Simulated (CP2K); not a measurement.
A self-consistent single point of a (100) slab of GeO2 (cut from a parent of space group no. 136; 6 atoms in the cell) with CP2K.

Method: CP2K with PBE, GPW, DZVP-MOLOPT-SR-GTH basis, GTH-PBE potentials (GTH_POTENTIALS).

The change in words: vacuum of 20 angstrom (first run: 14 Å); SURFACE_DIPOLE_CORRECTION: default → T. Reference geometry:
```
CELL_PARAMETERS angstrom
      4.42200     0.00000     0.00000
      0.00000     2.87430     0.00000
      0.00000     0.00000    17.92678
ATOMIC_POSITIONS crystal
  Ge 0.00000 0.00000 0.56167
  Ge 0.50000 0.50000 0.43833
  O  0.30600 0.00000 0.39048
  O  0.19400 0.50000 0.51381
  O  0.80600 0.50000 0.60952
  O  0.69400 0.00000 0.48619
```

Reference input (self-consistent single point, DFT PBE, GPW, DZVP-MOLOPT-SR-GTH basis, GTH-PBE potentials (GTH_POTENTIALS)): CUTOFF = 450 Ry; REL_CUTOFF = 50 Ry; SMEAR/METHOD = FERMI_DIRAC; ELECTRONIC_TEMPERATURE = 580.23 K; KPOINTS/SCHEME = MONKHORST-PACK 3 4 1; GAMMA_CENTERED = T; XC_FUNCTIONAL = PBE; Ge/BASIS_SET = DZVP-MOLOPT-SR-GTH; Ge/POTENTIAL = GTH-PBE-q4; O/BASIS_SET = DZVP-MOLOPT-SR-GTH; O/POTENTIAL = GTH-PBE-q6; METHOD = GPW. This run's input differs from it in these lines:

```diff
@@ -11,2 +11,4 @@
     POTENTIAL_FILE_NAME GTH_POTENTIALS
+    SURFACE_DIPOLE_CORRECTION T
+    SURF_DIP_DIR Z
     &QS
@@ -66,3 +68,3 @@
       B 0.00000000 2.87430000 0.00000000
-      C 0.00000000 0.00000000 17.92678400
+      C 0.00000000 0.00000000 23.92679000
       PERIODIC XYZ
@@ -71,8 +73,8 @@
       SCALED
-      Ge       0.00000000     0.00000000     0.56166700
-      Ge       0.50000000     0.50000000     0.43833300
-      O        0.30600000     0.00000000     0.39047700
-      O        0.19400000     0.50000000     0.51381200
-      O        0.80600000     0.50000000     0.60952300
-      O        0.69400000     0.00000000     0.48618800
+      Ge       0.00000000     0.00000000     0.54620300
+      Ge       0.50000000     0.50000000     0.45379700
+      O        0.30600000     0.00000000     0.41794200
+      O        0.19400000     0.50000000     0.51034800
+      O        0.80600000     0.50000000     0.58205800
+      O        0.69400000     0.00000000     0.48965200
     &END COORD
```

Output (repeated stretches shortened):

```
 SCF WAVEFUNCTION OPTIMIZATION

  Step     Update method      Time    Convergence         Total energy    Change
     1 NoMix/Diag. 0.20E+00      -     1.47973510       -72.1709974399 -7.22E+01
     2 Broy./Diag. 0.20E+00      -     0.14273193       -65.7361757996  6.43E+00
     3 Broy./Diag. 0.20E+00      -     0.20812492       -69.5546004816 -3.82E+00
     4 Broy./Diag. 0.20E+00      -     0.01657975       -72.4038544406 -2.85E+00
     5 Broy./Diag. 0.20E+00      -     0.04824004       -71.8948959462  5.09E-01
     6 Broy./Diag. 0.20E+00      -     0.01167053       -72.0148470000 -1.20E-01
   [... 90 lines left out ...]
    97 Broy./Diag. 0.20E+00      -     0.00005112       -71.9643847255  2.99E-06
    98 Broy./Diag. 0.20E+00      -     0.00003410       -71.9643729103  1.18E-05
    99 Broy./Diag. 0.20E+00      -     0.00001150       -71.9643593100  1.36E-05
   100 Broy./Diag. 0.20E+00      -     0.00007546       -71.9643460282  1.33E-05
  Leaving inner SCF loop after reaching   100 steps.

  Total dipole moment perpendicular to
  the slab [electrons-Angstroem]:              -0.0001627639

  Overlap energy of the core charge distribution:               0.00000012360714
  Self energy of the core charge distribution:               -182.82155671741049
   [... lines left out ...]
  Fermi energy:                                                -0.15916891887882
  Total energy:                                               -71.96434602823473
   [... lines left out ...]
 *  /   \                                                                      *
 * [ABORT]                                                                     *
 *  \___/     SCF run NOT converged. To continue the calculation regardless,   *
 *    |             please set the keyword IGNORE_CONVERGENCE_FAILURE.         *
 *  O/|                                                                        *
 * /| |                                                                        *
 * / \                                                            qs_scf.F:702 *
 *******************************************************************************

 ===== Routine Calling Stack =====

            4 scf_env_do_scf
            3 qs_energies
            2 qs_forces
            1 CP2K
Abort(1) on node 0 (rank 0 in comm 0): application called MPI_Abort(MPI_COMM_WORLD, 1) - process 0
```

The run ended unconverged after 100 iterations. 

The starting cell has typed, rounded lattice constants, without a prior relaxation at this level. The slab is cut from that crystal, and its faces are unrelaxed. Its lattice was rescaled by up to half a per cent. Values carry the incompleteness of an atom-centred basis.

Cost on one core of a shared machine: roughly 2 min.
